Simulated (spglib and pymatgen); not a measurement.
Simulated powder pattern, Co Kα, λ = 1.79026 Å (kinematic, ideal powder, no thermal factors, no anomalous dispersion; the 14 strongest lines at most, above 1 %, up to 2θ = 90°):

```csv
2θ (°),I/Imax (%)
18.64,26
25.16,31
25.93,23
27.03,55
27.15,36
33.00,89
33.28,100
33.78,39
34.46,97
38.69,21
40.37,25
43.20,21
47.83,24
48.06,27
```

Problem. Pick the candidate that matches the pattern.
A. BaH5ClO3, P4/nmm, origin choice 1 (No. 129), a = b = 4.5602 Å, c = 11.6867 Å, α = β = γ = 90.00°
B. SrH2I2O, Pnma (No. 62), a = 12.6895 Å, b = 4.5561 Å, c = 9.8180 Å, α = β = γ = 90.00°
C. BaH4(IO)2, C2/c (No. 15), a = 11.1109 Å, b = 7.6599 Å, c = 8.8009 Å, α = γ = 90.00°, β = 110.96°
D. BaTi(IO3)6, R3, hexagonal axes (No. 146), a = b = 11.5550 Å, c = 11.3451 Å, α = β = 90.00°, γ = 120.00°

Solution. C, BaH4(IO)2, C2/c (No. 15), a = 11.1109 Å, b = 7.6599 Å, c = 8.8009 Å, α = γ = 90.00°, β = 110.96°

Other candidates: SrH2I2O, DFT-relaxed, Materials Project mp-703295; BaH5ClO3, DFT-relaxed, Materials Project mp-642834; BaTi(IO3)6, DFT-relaxed, Materials Project mp-1227524.

Coordinates from mp-24090 of the Materials Project (computed, not measured). Analysis: spglib and pymatgen, 0.01 Å.
